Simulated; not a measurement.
Worked example: self-consistent single point of Ag2P (P1, 6 atoms in the cell) in the unnamed code

Method: PBEsol, default PAW files made with PBE (plane waves; the unnamed code).

Input as run:

Input for the unnamed code:
```yaml
crystal:
  lattice:
    - [4.258546, 0.000000, 0.000000]
    - [-2.129273, 3.688009, 0.000000]
    - [0.000000, 0.000000, 5.217889]
  atoms:
    - { symbol: P, position: [0.359131, 0.708693, 0.260387] }
    - { symbol: P, position: [0.694876, 0.343251, 0.743458] }
    - { symbol: Ag, position: [-0.006107, -0.017848, 0.023258] }
    - { symbol: Ag, position: [-0.009871, -0.019416, 0.501683] }
    - { symbol: Ag, position: [0.312638, 0.657816, 0.736040] }
    - { symbol: Ag, position: [0.649332, 0.327503, 0.235175] }
basis:
  ecutwfc: 420.0 eV
kpoints:
  mp_grid: { grid: [7, 7, 5] }
hamiltonian:
  xc: pbesol
  pseudopotentials: { kind: paw }
scf:
  occupations: { method: methfessel_paxton, width: 0.272 eV }
output:
  forces: true
  eigenvalues: true
  stress: true
```

Output, abridged:

```
WARN dft: RAYON_NUM_THREADS=1 ignored (pool sized by the plan → 1); use --threads N
Pseudopotentials: kind: paw
Pseudopotential: P, paw, valence charge 5
Pseudopotential: Ag, paw, valence charge 19
Crystal: 6 atoms, lattice volume = 81.950 Å³
Basis set: ecut = 420 eV, 1595 PW (Γ), exchange–correlation on 60×60×72 points (8 copies of the dense FFT grid, shifted against one another)
Bands: 52, of which v1, the nominal top of the filled ones, is band 43 counted from 1 (42 counted from 0)
Symmetry: 1 space group operations
Space group: P1 (ITA 1), of the structure as read, at distance tolerance 4.3e-5 Å
k-points: 123 of 245 (time reversal used)
PAW frozen core: P, regenerated for the run's functional, and the local potential with it
PAW frozen core: Ag, regenerated for the run's functional, and the local potential with it
Initial density: superposition of atomic densities (neutral atoms: chi_scale 0, normalization atom), corrected by the library's trained network
Initial wavefunctions: pseudopotential atomic-orbital guess
Eigensolver: davidson
Functional: x = pbesol(κ = 0.804, μ = 0.12345679012345678), c = pbesol(β = 0.046)
SCF iter   1: F=—  HF=-31565.773637 eV  |F-HF|=—  |Δ(HF+E_count)|=         —  Δρ=9.98e-3  dr2=6.58e-2  ethr=1.77e-3  ⟨swp⟩=6.6  Hψ=23811  notcnv=0
all-band conjugate gradients solve this SCF's bands
preconditioner: auto → Kerker (q_TF=auto, 2.750 Å⁻¹)
SCF iter   2: F=—  HF=-31565.755701 eV  |F-HF|=—  |Δ(HF+E_count)|=   1.79e-2  S|Δr|=    0.00e0  Δρ=3.95e-3  dr2=1.07e-2  ethr=7.65e-5  ⟨swp⟩=2.8  Hψ=12590  notcnv=0
SCF iter   3: F=—  HF=-31565.752612 eV  |F-HF|=—  |Δ(HF+E_count)|=   3.09e-3  S|Δr|=    0.00e0  Δρ=1.45e-3  dr2=1.68e-3  ethr=1.24e-5  ⟨swp⟩=2.1  Hψ=9501  notcnv=0
SCF iter   4: F=—  HF=-31565.752103 eV  |F-HF|=—  |Δ(HF+E_count)|=   5.09e-4  S|Δr|=    0.00e0  Δρ=2.07e-4  dr2=3.05e-5  ethr=1.95e-6  ⟨swp⟩=2.0  Hψ=9486  notcnv=0
SCF iter   5: F=—  HF=-31565.752084 eV  |F-HF|=—  |Δ(HF+E_count)|=   1.90e-5  S|Δr|=    0.00e0  Δρ=8.31e-5  dr2=5.53e-6  ethr=3.54e-8  ⟨swp⟩=2.0  Hψ=9851  notcnv=0
SCF iter   6: F=—  HF=-31565.752083 eV  |F-HF|=—  |Δ(HF+E_count)|=   1.12e-6  S|Δr|=    0.00e0  Δρ=2.46e-5  dr2=3.69e-7  ethr=6.42e-9  ⟨swp⟩=2.0  Hψ=10824  notcnv=0
SCF iter   7: F=-31565.752083 eV  HF=-31565.752083 eV  |F-HF|=1.41e-8  |Δ(HF+E_count)|=   6.92e-8  S|Δr|=    0.00e0  Δρ=4.37e-6  dr2=2.32e-8  ethr=1.16e-10  ⟨swp⟩=8.6  Hψ=25218  notcnv=0
SCF 1 converged in 7 iterations: F = -31565.752083 eV  dr2 = 2.32e-8
SCF converged after 7 iterations
Stability not checked (fill_not_monotonic)
Free energy (F): -31565.752083 eV
Harris-Foulkes:  -31565.752083 eV  (|F-HF|=1.41e-8)
Internal energy: -31565.745594 eV  (E = F + TS)
E sigma→0 (E₀):  -31565.750461 eV
Entropy (-TS):   -0.006489 eV (-1.081 meV/atom)
Fermi energy:    19.700514 eV
--- Per-component energies (eV) ---
  E_band       = -732.755319
  E_kinetic    = 2271.867191
  E_local      = -9341.644000  (includes V_loc(G=0)·N_el)
  E_nonlocal   = 398.372904
  E_hartree    = 4334.649834
  E_xc         = -867.896713
  E_vxc        = -1073.807621  (∫ρ·V_xc dr)
  E_paw        = -16445.297116  (= ΣΔE_a)
  E_vpaw       = -1656.842983  (= ΣTr[D̂ρ^β])
  E_aug_tail   = 0.001155  (compensation charges beyond the density's cutoff)
  E_ewald      = -11917.181997
  E_core_change = 1.383148  (= ΣΔE_core)
  E_smearing   = -0.006489  (= −TS)
  E_closure    = 0.000000  (closes the sum)
  Σ components = -31565.752083   (vs F -31565.752083, Δ=0.00e0)
--- Forces (eV/Å), atoms counted from 1 ---
  atom   1  P     -0.06394919    -1.31678427    -0.50384230
  atom   2  P     -1.08550280    -0.67481000     0.02220883
  atom   3  Ag    -0.36246219     0.43674614    -1.90208137
  atom   4  Ag    -0.30293979     0.52025104     1.19087852
  atom   5  Ag     1.49475715     0.17399199     0.96846600
  atom   6  Ag     0.32012180     0.86063525     0.22435029
  max |Σ_I F_I| component: 3.01e-5 eV/Å
--- Stress (GPa, compression-positive) ---
       33.993979       2.649572       0.259917
        2.649572      38.328957      -0.944385
        0.259917      -0.944384      36.323434
  P = ⅓ Tr σ = 36.2155 GPa (362.155 kbar)
  The stress holds the Pulay correction. Without it, at fixed plane waves, as pw.x and ABINIT print it: P = 36.1526 GPa
--- Band table (eV; the first three rows and the last of 123) ---
  k-point 0: bands = ["-73.6185", "-73.5949", "-73.2875", "-73.2207", "-37.2739", "-37.2279", "-37.1209", "-37.0919", "-37.0485", "-37.0367", "-36.9689", "-36.8045", "-36.7824", "-36.7380", "-36.7204", "-36.6567", "5.7084", "7.9407", "11.0525", [...]
  k-point 1: bands = ["-73.6185", "-73.5949", "-73.2867", "-73.2214", "-37.2738", "-37.2279", "-37.1208", "-37.0918", "-37.0484", "-37.0377", "-36.9458", "-36.8045", "-36.7822", "-36.7382", "-36.7211", "-36.6794", "5.8993", "7.7400", "11.1216", [...]
  k-point 2: bands = ["-73.6185", "-73.5949", "-73.2855", "-73.2227", "-37.2737", "-37.2277", "-37.1207", "-37.0915", "-37.0478", "-37.0392", "-36.8965", "-36.8044", "-36.7818", "-36.7392", "-36.7335", "-36.7168", "6.4134", "7.1808", "11.2672", [...]
  k-point 122: bands = ["-73.6181", "-73.5947", "-73.2871", "-73.2217", "-37.2763", "-37.2302", "-37.1250", "-37.0943", "-37.0541", "-37.0412", "-36.9333", "-36.8048", "-36.7800", "-36.7362", "-36.7188", "-36.6797", "6.9420", "7.7000", "11.1019", [...]
```

The run converged in 7 iterations.

The starting cell was generated: these elements placed on a structure prototype, without a prior relaxation; it need not be a known phase or ordering of this composition. Its atoms were displaced at random from the sites of space group no. 194. With a pressure of about 36 GPa the cell is away from its equilibrium volume at this level. Forces in this geometry exceed 1 eV/Å. The unnamed code's pressure includes its estimate of the finite-basis (Pulay) stress. The run gives no clean gap (levels at the Fermi energy touch, overlap or are partly filled at this smearing), which alone does not show that the compound is a metal.
